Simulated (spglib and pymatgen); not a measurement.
Sr(ZnGe)₂ in I4/mmm

Space group I4/mmm (No. 139); a = 4.390 Å, b = 4.390 Å, c = 10.525 Å, α = 90.00°, β = 90.00°, γ = 90.00°

| atom | site | symmetry | x | y | z |
|---|---|---|---|---|---|
| Sr | 2a | 4/mmm | 0.0000 | 0.0000 | 0.0000 |
| Zn | 4d | -4m2 | 0.0000 | 0.5000 | 0.2500 |
| Ge | 4e | 4mm | 0.0000 | 0.0000 | 0.3796 |

Expand the sites to the full conventional cell.

10 atoms, in fractional coordinates:

| atom | x | y | z |
|---|---|---|---|
| Sr | 0.0000 | 0.0000 | 0.0000 |
| Sr | 0.5000 | 0.5000 | 0.5000 |
| Zn | 0.0000 | 0.5000 | 0.2500 |
| Zn | 0.0000 | 0.5000 | 0.7500 |
| Zn | 0.5000 | 0.0000 | 0.2500 |
| Zn | 0.5000 | 0.0000 | 0.7500 |
| Ge | 0.0000 | 0.0000 | 0.3796 |
| Ge | 0.0000 | 0.0000 | 0.6204 |
| Ge | 0.5000 | 0.5000 | 0.1204 |
| Ge | 0.5000 | 0.5000 | 0.8796 |

Structure: Materials Project mp-7363, relaxed with DFT. By spglib and pymatgen, symprec 0.01 Å.
